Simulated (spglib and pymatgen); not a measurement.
A powder of CeAl₂ is cubic.

Simulated powder pattern, Ag Kα, λ = 0.560885 Å (kinematic, ideal powder, no thermal factors, no anomalous dispersion; the 18 strongest lines at most, above 1 %, up to 2θ = 30°):

```csv
2θ (°),I/Imax (%)
7.01,49
11.46,92
13.44,100
14.04,5.7
16.23,6.8
17.70,15
19.91,41
21.13,38
23.03,26
24.10,12
25.79,19
26.76,14
27.07,2.4
28.30,1.8
29.19,6.9
```

Index the lines and give the lattice centring and cell parameters.

With 1/d² = (h² + k² + l²)/a², the values of sin²θ stand in the ratios 3 : 8 : 11 : 12 : 16 : 19 : 24 : 27 : 32 : 35 : 40 : 43 : 44 : 48 : 51. Centring F, a = b = c = 7.948 Å, α = β = γ = 90.00°. Lines: 7.01° (111), 11.46° (220), 13.44° (311), 14.04° (222), 16.23° (400), 17.70° (331), 19.91° (422), 21.13° (511)+(333), 23.03° (440), 24.10° (531), 25.79° (620), 26.76° (533), 27.07° (622), 28.30° (444), 29.19° (711)+(551). The structure behind the pattern has space group Fd-3m, origin choice 1 (No. 227); the lines alone need not fix it.

Coordinates from mp-2088 of the Materials Project (computed, not measured). By spglib and pymatgen, symprec 0.01 Å.
